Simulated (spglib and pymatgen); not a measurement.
## Cs₂RbCuF₆ in Fm-3m

```cif
data_Cs8Cu4F24Rb4
_chemical_formula_sum 'Cs8 Rb4 Cu4 F24'
_space_group_name_H-M_alt 'Fm-3m'
_space_group_IT_number 225
_space_group_name_Hall '-F 4 2 3'
_cell_length_a 9.26835
_cell_length_b 9.26835
_cell_length_c 9.26835
_cell_angle_alpha 90.000
_cell_angle_beta 90.000
_cell_angle_gamma 90.000
loop_
_atom_site_label
_atom_site_type_symbol
_atom_site_symmetry_multiplicity
_atom_site_Wyckoff_symbol
_atom_site_fract_x
_atom_site_fract_y
_atom_site_fract_z
_atom_site_occupancy
Cs1 Cs 8 c 0.25000 0.25000 0.25000 1
Rb1 Rb 4 b 0.50000 0.50000 0.50000 1
Cu1 Cu 4 a 0.00000 0.00000 0.00000 1
F1 F 24 e 0.00000 0.00000 0.20934 1
```

**Question.** Decompose the zone-centre vibrations into irreducible representations and say which are IR or Raman active.

**Answer.** Point group m-3m, 10 atoms in the primitive cell, 30 modes. Γ = A1g + Eg + T1g + 2T2g + 5T1u + T2u. Acoustic: T1u. IR active: 4T1u. Raman active: A1g + Eg + 2T2g. Silent: T1g + T2u. (Labels as in phonopy's character tables, standard setting.)

Structure: Materials Project mp-1206535, relaxed with DFT. Analysis: spglib and pymatgen, 0.01 Å.
